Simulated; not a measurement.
A geometry relaxed with CAM-B3LYP-D3(BJ)/def2-TZVPD, charge -1, multiplicity 1:

```xyz
14

Si     1.5756    -0.5850    -0.4879
H     -1.3782     1.8409    -0.0410
H      0.3312     2.1838    -0.3499
C     -0.4471     1.4231    -0.4467
H      0.1579     0.3405     1.3058
O      1.5182    -0.9692    -1.9990
H     -2.1203    -0.5022     0.5812
H      1.8962    -1.7093     0.4896
C     -1.1809    -0.8940     0.1687
H      2.5896     0.4822    -0.0940
H     -1.3636    -1.1739    -0.8716
H     -0.9337    -1.8099     0.7108
C     -0.0482     0.1248     0.2479
H     -0.5967     1.2482    -1.5149
```

Q: Write the SMILES of this molecule.

A: `CC(C)[SiH2][O-]`
